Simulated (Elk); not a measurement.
Band structure of TiP₄W₃ (P1, 8 atoms in the cell).

```
CELL_PARAMETERS angstrom
      5.75230     0.00000     0.00000
      0.00000     3.28020     0.00000
     -0.02049     0.00000     6.29905
ATOMIC_POSITIONS crystal
  Ti 0.51146 0.49588 0.69697
  P  0.68463 0.49597 0.06738
  P  0.19430 0.49915 0.43539
  P  0.30587 0.00284 0.93062
  P  0.82093 0.99606 0.56276
  W  0.00384 0.50342 0.80659
  W  0.48851 0.01128 0.31413
  W  0.99047 0.99540 0.18613
```

Method: PBEsol, all-electron FP-LAPW, Elk's shipped species files, default APW+lo basis in Elk.

Settings: xctype = 22; rgkmax = 7; stype = 0; swidth = 0.00999582 Ha; ngridk = 3 5 3; rmtscf = 0.86.

The starting cell comes from a database of computed structures (which also holds hypothetical and non-ambient phases and stackings), without a prior relaxation at this level. Its atoms were displaced at random from the sites of space group no. 6. Spin-orbit coupling is off. Spin polarisation is off, so a magnetic state, if there is one, cannot be reached. Values depend on the basis (sphere radii, cutoffs, local orbitals), which need not be converged.

Levels in eV from the Fermi level, bands 55 to 62:
```csv
point,55,56,57,58,59,60,61,62
Γ,-0.92,-0.72,-0.59,-0.45,-0.08,-0.01,0.86,1.22
Y,-1.70,-1.30,-1.05,-0.74,-0.33,0.22,0.84,1.03
H,-1.69,-1.28,-0.67,-0.60,-0.07,0.71,1.08,1.10
C,-1.69,-1.28,-0.67,-0.60,-0.07,0.71,1.08,1.10
E,-1.82,-1.40,-1.04,0.62,0.82,0.98,1.05,2.15
M1,-1.82,-1.40,-1.04,0.62,0.82,0.98,1.05,2.15
A,-2.20,-1.54,-1.43,1.20,1.23,1.40,1.49,2.22
X,-1.66,-0.99,-0.53,-0.37,0.22,0.70,0.94,1.67
H1,-1.69,-1.28,-0.67,-0.60,-0.07,0.71,1.08,1.10
```

Bands cross the Fermi level along this path, so the cell is metallic at this level.
